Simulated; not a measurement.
# 1T-PbS2 monolayer in a perpendicular field

What dipole does a perpendicular field induce in the 1T-PbS2 monolayer, and does the gap follow? A positive field points along +c.

Method: plane-wave DFT, PBE-D3(BJ), built-in PAW.

**1. Set-up**

The cell holds 3 atoms: 2 S and 1 Pb. Its edges and angles: a = 3.416 Å, b = 3.416 Å, c = 36.378 Å, α = 90.0°, β = 90.0°, γ = 120.0°. Vacuum lies along c.

**2. Relaxing the slab**

The starting cell is a guess, so the in-plane lattice and the atoms are relaxed first, with the slab cut off from its images along the normal.

Input file input.yaml:

```yaml
crystal:
  lattice:
    - [3.416342, 0.0, 0.0]
    - [-1.708171, 2.95863896, 0.0]
    - [0.0, 0.0, 36.3780528596]
  atoms:
    - { symbol: S, position: [0.6666666667, 0.3333333333, 0.4631913661] }
    - { symbol: Pb, position: [0.0, 0.0, 0.5] }
    - { symbol: S, position: [0.3333333333, 0.6666666667, 0.5368086339] }
  periodic: [true, true, false]
kpoints:
  mp_grid: { grid: [12, 12, 1] }
hamiltonian:
  xc: pbe
  dispersion: d3bj
scf:
  occupations: { method: fermi_dirac, width: 0.05 }
  convergence: { dr2_threshold: 1.0e-09 }
relax:
  f_tol: 0.004
  max_steps: 90
  cell: {}
output:
  write_potential: true
  write_density: true
  volumetric_format: npy
```

Launch:

```sh
$ dft run input.yaml --threads 2 --pin off --max-ram 3072MiB --backend cpu --events-out ev --progress --plain --runs-dir out
```

Numbers of over 12 decimals in the logs are rounded to 6 here.

The program printed:

```text
Warning: relax.cell: scf.convergence.dr2_threshold = 1e-9 eV is looser than the 1.86644904677e-10 eV advised for a relaxation that steers and ends on the stress (1e-10 eV for each atom of the cell: 3, times the square of relax.cell.stress_2d_tol = 0.05 N/m over 12.7 Å (the atoms' height at the walk's start and 5 Å past either face), 3.944e-2 GPa, over a crystal's default 0.05). What an SCF threshold leaves in a stress goes as its square root, and in the free energy as the threshold itself, and one threshold admits the most on a small cell: [figures from the program's tests cut] Set scf.convergence.dr2_threshold to 1.86644904677e-10 eV or tighter. [rest of the remark cut]
Engine: dft, x86_64-unknown-linux-gnu
Pseudopotentials: kind: paw
Pseudopotential: S, paw, valence charge 6, recommended cutoff 420 eV (normal), S.paw
Pseudopotential: Pb, paw, valence charge 14, recommended cutoff 420 eV (normal), Pb.paw
Functional definition: PBE
  parameter kappa = 0.804
  parameter beta = 0.066725
  exchange = pbe_x(kappa = kappa, mu = beta*pi^2/3)
  correlation = pbe_c(beta = beta)
Crystal: 3 atoms, lattice volume = 367.699 Å³
Basis set: ecut = 420 eV, 7165 PW (Γ), exchange–correlation on 48×48×500 points (8 copies of the dense FFT grid, shifted against one another)
Bands: 17, of which v1, the nominal top of the filled ones, is band 13 counted from 1 (12 counted from 0)
Symmetry: 12 space group operations
Space group: P-3m1 (ITA 164), of the structure as read, at distance tolerance 7.2e-5 Å
k-points: 19 of 144
Non-local potential: S, projectors of the file, l = 0: 2, l = 1: 2, l = 2: 2
Non-local potential: Pb, projectors of the file, l = 0: 2, l = 1: 2, l = 2: 2, l = 3: 2
PAW form: soft (Blöchl's): semilocal exchange-correlation on the pseudo side does not see the compensation charge
PAW one-centre angular grid: S, 110 points (default); XC on 64 Gauss nodes
PAW one-centre angular grid: Pb, 590 points (default); XC on 64 Gauss nodes
Initial density: superposition of atomic densities (neutral atoms: chi_scale 0, normalization atom), corrected by the library's trained network
Initial wavefunctions: pseudopotential atomic-orbital guess
Functional: x = pbe(κ = 0.804, μ = 0.219515), c = pbe(β = 0.066725)
SCF iter   1: F=—  HF=-13708.479966 eV  |F-HF|=—  |Δ(HF+E_count)|=         —  Δρ=1.30e-3  dr2=7.23e-3  ethr=1.77e-3  ⟨swp⟩=19.9  Hψ=4429  notcnv=0
preconditioner: auto → Resta (q_TF=auto, 1.754 Å⁻¹)  ε∞=1.4  [insulator: Δε(μ)=1.262 eV  Ē_g=15.399 eV  σ=0.050 eV  W_gap=1.00  n_scr=20 (ndim 8)  ℏωp=9.9 eV  f_vac=0.815  D(μ)=0.00/eV (n_scr^D=0)  ε∞_Penn≈1.4  vacuum switching on, ρ_ref=1.7e-2 e/Å³]
SCF iter   2: F=—  HF=-13708.477619 eV  |F-HF|=—  |Δ(HF+E_count)|=   2.35e-3  Δρ=5.04e-4  dr2=9.66e-4  ethr=2.78e-5  ⟨swp⟩=3.9  Hψ=1079  notcnv=0
SCF iter   3: F=—  HF=-13708.478257 eV  |F-HF|=—  |Δ(HF+E_count)|=   6.38e-4  Δρ=2.89e-4  dr2=2.18e-4  ethr=3.72e-6  ⟨swp⟩=4.1  Hψ=849  notcnv=0
SCF iter   4: F=—  HF=-13708.478688 eV  |F-HF|=—  |Δ(HF+E_count)|=   4.31e-4  Δρ=6.08e-5  dr2=8.96e-6  ethr=8.40e-7  ⟨swp⟩=4.0  Hψ=692  notcnv=0
SCF iter   5: F=—  HF=-13708.478667 eV  |F-HF|=—  |Δ(HF+E_count)|=   2.05e-5  Δρ=1.47e-5  dr2=1.29e-6  ethr=3.45e-8  ⟨swp⟩=3.4  Hψ=842  notcnv=0
SCF iter   6: F=—  HF=-13708.478588 eV  |F-HF|=—  |Δ(HF+E_count)|=   7.97e-5  Δρ=4.11e-6  dr2=4.08e-8  ethr=4.96e-9  ⟨swp⟩=3.5  Hψ=729  notcnv=0
SCF iter   7: F=—  HF=-13708.478588 eV  |F-HF|=—  |Δ(HF+E_count)|=   4.34e-8  Δρ=5.24e-7  dr2=1.06e-9  ethr=3.85e-12  ⟨swp⟩=12.6  Hψ=3594  notcnv=0
SCF iter   8: F=-13708.478588 eV  HF=-13708.478588 eV  |F-HF|=2.22e-10  |Δ(HF+E_count)|=   4.41e-9  Δρ=1.36e-7  dr2=7.03e-11  ethr=3.85e-12  ⟨swp⟩=11.2  Hψ=2469  notcnv=0
SCF 1 converged in 8 iterations: F = -13708.478588 eV  dr2 = 7.03e-11
  greatest PAW one-centre occupation: 0.984 electrons in one spin orbital (limit 2), on the Pb atom at site 1 (counted from 0), in its partial waves of l = 2
relax step   1: F+E_penalty+E_count = -13708.47858779 eV  Δ(F+E_penalty+E_count) = +0.000e0 eV  max|allowed force component| = 5.654e0 eV/Å  Δτ_max = 0.0000 Å  P = +27.720 N/m  Ω = 367.699 Å³  fix = [c, alpha, beta]  reactions: c +0.000 N/m  (8 SCF iters, accepted)
Crystal: 3 atoms, lattice volume = 377.576 Å³
Basis set: ecut = 420 eV, 7327 PW (Γ), exchange–correlation on 48×48×500 points (8 copies of the dense FFT grid, shifted against one another)
Initial density: handed on by an earlier stage of this run
Initial wavefunctions: those handed on with the density
iter 1 solved again at ethr=4.82e-4 eV; its pass at ethr=3.10e-3 eV (dr2=1.25e-1 eV) is discarded
SCF iter   1: F=—  HF=-13710.277656 eV  |F-HF|=—  |Δ(HF+E_count)|=         —  Δρ=5.11e-3  dr2=1.27e-1  ethr=4.82e-4  ⟨swp⟩=2.4  Hψ=3583  notcnv=0
preconditioner: auto → Resta (q_TF=auto, 1.747 Å⁻¹)  ε∞=1.4  [insulator: Δε(μ)=0.654 eV  Ē_g=14.576 eV  σ=0.050 eV  W_gap=1.00  n_scr=20 (ndim 8)  ℏωp=9.7 eV  f_vac=0.804  D(μ)=0.00/eV (n_scr^D=0)  ε∞_Penn≈1.4  vacuum switching on, ρ_ref=1.5e-2 e/Å³]
SCF iter   2: F=—  HF=-13710.242472 eV  |F-HF|=—  |Δ(HF+E_count)|=   3.52e-2  Δρ=2.09e-3  dr2=1.56e-2  ethr=4.82e-4  ⟨swp⟩=3.7  Hψ=616  notcnv=0
SCF iter   3: F=—  HF=-13710.240636 eV  |F-HF|=—  |Δ(HF+E_count)|=   1.84e-3  Δρ=9.63e-4  dr2=4.11e-3  ethr=6.01e-5  ⟨swp⟩=3.3  Hψ=723  notcnv=0
SCF iter   4: F=—  HF=-13710.240185 eV  |F-HF|=—  |Δ(HF+E_count)|=   4.52e-4  Δρ=2.90e-4  dr2=2.55e-4  ethr=1.58e-5  ⟨swp⟩=3.3  Hψ=632  notcnv=0
SCF iter   5: F=—  HF=-13710.240193 eV  |F-HF|=—  |Δ(HF+E_count)|=   8.17e-6  Δρ=7.09e-5  dr2=1.03e-5  ethr=9.81e-7  ⟨swp⟩=3.1  Hψ=636  notcnv=0
SCF iter   6: F=—  HF=-13710.240061 eV  |F-HF|=—  |Δ(HF+E_count)|=   1.32e-4  Δρ=9.60e-6  dr2=3.05e-7  ethr=3.95e-8  ⟨swp⟩=3.5  Hψ=749  notcnv=0
SCF iter   7: F=—  HF=-13710.239987 eV  |F-HF|=—  |Δ(HF+E_count)|=   7.39e-5  Δρ=2.81e-6  dr2=1.71e-8  ethr=1.17e-9  ⟨swp⟩=3.4  Hψ=792  notcnv=0
SCF iter   8: F=-13710.239987 eV  HF=-13710.239987 eV  |F-HF|=9.09e-12  |Δ(HF+E_count)|=   2.15e-8  Δρ=2.97e-7  dr2=2.79e-10  ethr=3.85e-12  ⟨swp⟩=11.6  Hψ=3311  notcnv=0
SCF 2 converged in 8 iterations: F = -13710.239987 eV  dr2 = 2.79e-10
relax step   2: F+E_penalty+E_count = -13710.23998724 eV  Δ(F+E_penalty+E_count) = -1.761e0 eV  max|allowed force component| = 1.838e0 eV/Å  Δτ_max = 0.1951 Å  P = +14.136 N/m  Ω = 377.576 Å³  energy of the carried Pulay correction = -1.881e-4 eV  fix = [c, alpha, beta]  reactions: c +0.000 N/m  (8 SCF iters, accepted)
Crystal: 3 atoms, lattice volume = 413.812 Å³
[...]
SCF iter   6: F=—  HF=-13710.871557 eV  |F-HF|=—  |Δ(HF+E_count)|=   1.09e-5  Δρ=7.69e-6  dr2=1.96e-7  ethr=2.33e-8  ⟨swp⟩=2.9  Hψ=657  notcnv=0
SCF iter   7: F=—  HF=-13710.871480 eV  |F-HF|=—  |Δ(HF+E_count)|=   7.71e-5  Δρ=2.83e-6  dr2=3.74e-8  ethr=7.53e-10  ⟨swp⟩=3.1  Hψ=794  notcnv=0
SCF iter   8: F=—  HF=-13710.871480 eV  |F-HF|=—  |Δ(HF+E_count)|=   1.31e-8  Δρ=7.75e-7  dr2=1.89e-9  ethr=1.44e-10  ⟨swp⟩=2.9  Hψ=659  notcnv=0
SCF iter   9: F=-13710.871480 eV  HF=-13710.871480 eV  |F-HF|=1.46e-11  |Δ(HF+E_count)|=  4.09e-10  Δρ=1.35e-7  dr2=6.57e-11  ethr=3.85e-12  ⟨swp⟩=12.0  Hψ=2716  notcnv=0
SCF 3 converged in 9 iterations: F = -13710.871480 eV  dr2 = 6.57e-11
  greatest PAW one-centre occupation: 0.983 electrons in one spin orbital (limit 2), on the Pb atom at site 1 (counted from 0), in its partial waves of l = 2
relax step   3: F+E_penalty+E_count = -13710.87147968 eV  Δ(F+E_penalty+E_count) = -6.315e-1 eV  max|allowed force component| = 7.460e-1 eV/Å  Δτ_max = 0.0134 Å  P = +5.779 N/m  Ω = 413.812 Å³  energy of the carried Pulay correction = -8.375e-4 eV  fix = [c, alpha, beta]  reactions: c +0.000 N/m  (9 SCF iters, accepted)
[...]
relax step   4: F+E_penalty+E_count = -13711.05073322 eV  Δ(F+E_penalty+E_count) = -1.793e-1 eV  max|allowed force component| = 2.158e-1 eV/Å  Δτ_max = 0.0019 Å  P = +1.527 N/m  Ω = 443.247 Å³  energy of the carried Pulay correction = -1.323e-3 eV  fix = [c, alpha, beta]  reactions: c +0.000 N/m  (8 SCF iters, accepted)
[...]
relax step   5: F+E_penalty+E_count = -13711.06789213 eV  Δ(F+E_penalty+E_count) = -1.716e-2 eV  max|allowed force component| = 4.025e-2 eV/Å  Δτ_max = 0.0027 Å  P = +0.259 N/m  Ω = 454.291 Å³  energy of the carried Pulay correction = -1.496e-3 eV  fix = [c, alpha, beta]  reactions: c +0.000 N/m  (7 SCF iters, accepted)
[...]
relax step   6: F+E_penalty+E_count = -13711.06842940 eV  Δ(F+E_penalty+E_count) = -5.373e-4 eV  max|allowed force component| = 1.828e-4 eV/Å  Δτ_max = 0.0015 Å  P = +0.016 N/m  Ω = 456.458 Å³  energy of the carried Pulay correction = -1.529e-3 eV  fix = [c, alpha, beta]  reactions: c +0.000 N/m  (6 SCF iters, accepted)
[...]
relax step   7: F+E_penalty+E_count = -13711.07175529 eV  Δ(F+E_penalty+E_count) = -3.326e-3 eV  max|allowed force component| = 5.093e-5 eV/Å  Δτ_max = 0.0000 Å  P = +0.080 N/m  Ω = 456.458 Å³  fix = [c, alpha, beta]  reactions: c +0.000 N/m  stress off target by 8.03e-2 N/m on what of the cell is left free  SCF on the basis re-selected at this cell (its energy is not comparable with the rows above)  (5 SCF iters)
[...]
relax step   8: F+E_penalty+E_count = -13711.07181572 eV  Δ(F+E_penalty+E_count) = -6.043e-5 eV  max|allowed force component| = 1.762e-3 eV/Å  Δτ_max = 0.0012 Å  P = +0.005 N/m  Ω = 457.408 Å³  energy of the carried Pulay correction = -1.127e-5 eV  fix = [c, alpha, beta]  reactions: c +0.000 N/m  (6 SCF iters, accepted)
iter 1 solved again at ethr=1.01e-7 eV; its pass at ethr=3.10e-3 eV (dr2=2.63e-5 eV) is discarded
SCF iter   1: F=—  HF=-13711.071918 eV  |F-HF|=—  |Δ(HF+E_count)|=         —  Δρ=2.08e-6  dr2=1.38e-9  ethr=1.01e-7  ⟨swp⟩=5.7  Hψ=4793  notcnv=0
eigensolver tolerance schedule: the retry pair's looser diagonalisation over-reported the residual by 19067.27 of it (diagonalisation noise at 1.65 of the residual, at the tolerance the schedule requests for it); recorded, not acted on — ethr = c·dr2/N_el stays at c = 1.0e-1
preconditioner: auto → Resta (q_TF=auto, 1.692 Å⁻¹)  ε∞=1.4  [insulator: Δε(μ)=0.710 eV  Ē_g=13.660 eV  σ=0.050 eV  W_gap=1.00  n_scr=18 (ndim 8)  ℏωp=8.9 eV  f_vac=0.805  D(μ)=0.00/eV (n_scr^D=0)  ε∞_Penn≈1.4  vacuum switching on, ρ_ref=1.4e-2 e/Å³]
SCF iter   2: F=—  HF=-13711.071820 eV  |F-HF|=—  |Δ(HF+E_count)|=   9.88e-5  Δρ=1.04e-6  dr2=3.55e-10  ethr=3.85e-12  ⟨swp⟩=14.4  Hψ=4078  notcnv=0
SCF iter   3: F=-13711.071827 eV  HF=-13711.071825 eV  |F-HF|=2.53e-6  |Δ(HF+E_count)|=   4.89e-6  Δρ=4.70e-7  dr2=6.32e-11  ethr=1.36e-12  ⟨swp⟩=7.8  Hψ=2106  notcnv=0
SCF 9 converged in 3 iterations: F = -13711.071827 eV  dr2 = 6.32e-11
relax step   9: F+E_penalty+E_count = -13711.07182709 eV  Δ(F+E_penalty+E_count) = -1.137e-5 eV  max|allowed force component| = 1.764e-3 eV/Å  Δτ_max = 0.0000 Å  P = +0.005 N/m  Ω = 457.408 Å³  fix = [c, alpha, beta]  reactions: c +0.000 N/m  stress off target by 5.29e-3 N/m on what of the cell is left free  SCF on the basis re-selected at this cell (its energy is not comparable with the rows above)  (3 SCF iters)
basis re-selected at this cell: Δ(F+E_penalty+E_count) = -1.137e-5 eV, ΔP = -0.000 N/m vs the last step (what re-selecting the basis moved, of the pressure what is left beyond the Pulay correction that the steps carried, after the strain that the cell walked since its last selection, with what the two solves' SCF thresholds leave and, on support functions, any second-order correction that the steps lacked; it is no m [...]
WARN: The input density's exchange-correlation potential varies sharply where the density is thin. Do not read a vacuum level from v_tot or v_xc, or from such a field of the output density. On a cell that repeats whose density bears no net charge and no dipole along the vacuum's axis use v_es (v_loc + v_h of the components); under efield.dipole_correction with no amplitude use v_es + v_field, which holds any external [...]
SCF converged after 3 iterations
Free energy (F): -13711.071827 eV
Harris-Foulkes:  -13711.071825 eV  (|F-HF|=2.53e-6)
Internal energy: -13711.071751 eV  (E = F + TS)
E sigma→0 (E₀):  -13711.071789 eV
Entropy (-TS):   -0.000076 eV (-0.025 meV/atom)
Fermi energy:    -6.321471 eV
--- Per-component energies (eV) ---
  E_band       = -409.918159
  E_kinetic    = 501.475418
  E_local      = -38961.169014  (includes V_loc(G=0)·N_el)
  E_nonlocal   = 410.365406
  E_hartree    = 19148.999947
  E_xc         = -410.777049
  E_vxc        = -302.237924  (∫ρ·V_xc dr)
  E_paw        = -11613.595908  (= ΣΔE_a)
  E_vpaw       = -356.351780  (= ΣTr[D̂ρ^β])
  E_aug_tail   = 0.000052  (compensation charges beyond the density's cutoff)
  E_ewald      = 17214.295678
  E_disp       = -0.666282  (pairwise vdW)
  E_smearing   = -0.000076  (= −TS)
  E_closure    = -0.000000  (closes the sum)
  Σ components = -13711.071827   (vs F -13711.071827, Δ=0.00e0)
--- Forces (eV/Å), atoms counted from 1 ---
  atom   1  S      0.00000000     0.00000000     0.00176435
  atom   2  Pb    -0.00000000    -0.00000000     0.00000000
  atom   3  S     -0.00000000    -0.00000000    -0.00176435
  max |Σ_I F_I| component: 1.85e-17 eV/Å
--- 2D stress c σ (N/m, compression-positive) ---
        0.005294      -0.000000      -0.000000
       -0.000000       0.005294      -0.000000
       -0.000000      -0.000000       0.000000
  P = ½ c Tr σ = 0.0053 N/m
--- Band table (eV; the first three rows and the last of 19) ---
  k-point 0: bands = [... 9 lower, -7.2571, -7.2571, -6.7227, -6.7227, -5.4906, -3.0340, -1.2725, -1.2725]
  k-point 1: bands = [... 9 lower, -7.5682, -7.3995, -7.0236, -6.7117, -5.2270, -2.6748, -1.4796, -1.1362]
  k-point 2: bands = [... 9 lower, -7.7228, -7.6906, -7.4296, -6.7243, -4.9930, -2.2364, -1.3477, -0.8204]
  k-point 18: bands = [... 9 lower, -9.8219, -9.4890, -7.2840, -7.2840, -5.1913, -0.9753, -0.9753, 0.4006]
  the weakly bound empty levels are not read free of the cell's end (no_gap_told)
--- Relaxed structure (7 steps of the walk, 7 accepted, 2 SCFs on fresh bases) ---
  F+E_penalty+E_count = -13711.07182709 eV   max|allowed force component| = 1.764e-3 eV/Å   (the final SCF, on the basis selected at the relaxed cell)
  cell:  # Å, volume = 457.4078 Å³
    - [3.810366, 0, 0]
    - [-1.905183, 3.299874, 0]
    - [0, 0, 36.3780528596]
  atoms:
    - { symbol: S, position: [0.666667, 0.333333, 0.457325] }
    - { symbol: Pb, position: [0, 0, 0.5] }
    - { symbol: S, position: [0.333333, 0.666667, 0.542675] }
```

The job ended after 30 s (2 threads of Intel Xeon Platinum 8488C (Sapphire Rapids), shared host; peak memory 0.73 GiB; 59 s of CPU time).

Step by step:

| step | energy less that of the first step (eV) | largest force component (eV/Å) | volume (Å³) |
| --- | --- | --- | --- |
| 1 | 0.0000 | 5.6540 | 367.70 |
| 2 | -1.7614 | 1.8379 | 377.58 |
| 3 | -2.3929 | 0.7460 | 413.81 |
| 4 | -2.5721 | 0.2158 | 443.25 |
| 5 | -2.5893 | 0.0403 | 454.29 |
| 6 | -2.5898 | 0.0002 | 456.46 |
| 7* | -2.5932 | 0.0001 | 456.46 |
| 8 | -2.5932 | 0.0018 | 457.41 |
| 9* | -2.5932 | 0.0018 | 457.41 |

Relaxation steps marked * repeat the geometry before them on a plane-wave basis chosen anew for their cell, so energy and pressure can jump there.

Forces are held to the 12 operations that the run works with; a distortion that breaks them can't arise in this run.

| cell as run | before | after | change |
| --- | --- | --- | --- |
| a (Å) | 3.416 | 3.810 | +11.5 % |
| b (Å) | 3.416 | 3.810 | +11.5 % |

The atoms that moved most (Å, along periodic axes as changes of fractional coordinates times the final cell, across vacuum about the mean position):

| atom | dx | dy | dz | length |
| --- | --- | --- | --- | --- |
| S3 | 0.000 | 0.000 | 0.213 | 0.213 |
| S1 | 0.000 | 0.000 | -0.213 | 0.213 |

Final coordinates:

```xyz
3
Lattice="3.8104 0.0000 0.0000 -1.9052 3.2999 0.0000 0.0000 0.0000 36.3781" Properties=species:S:1:pos:R:3
S     1.9052    1.1000   16.6366
Pb    0.0000    0.0000   18.1890
S     0.0000    2.1999   19.7414
```

The lattice constant a goes from 3.416 to 3.810 Å.

[end of part 1 of 2]

[Logs are printed without paths, hosts, clocks, repeated set-up lines and the standing remarks that a program may print on its own settings, such as how far it seeks lower states.]

[Hosts, paths, dates, database ids (printed as entryN), source tags and the programs' standing remarks are cut or masked in the printed files.]

[Maps of the electrostatic potential energy from the program leave out the sawtooth potential of an applied field or a dipole correction, so their vacuum need not be flat; planar profiles and work functions include it.]
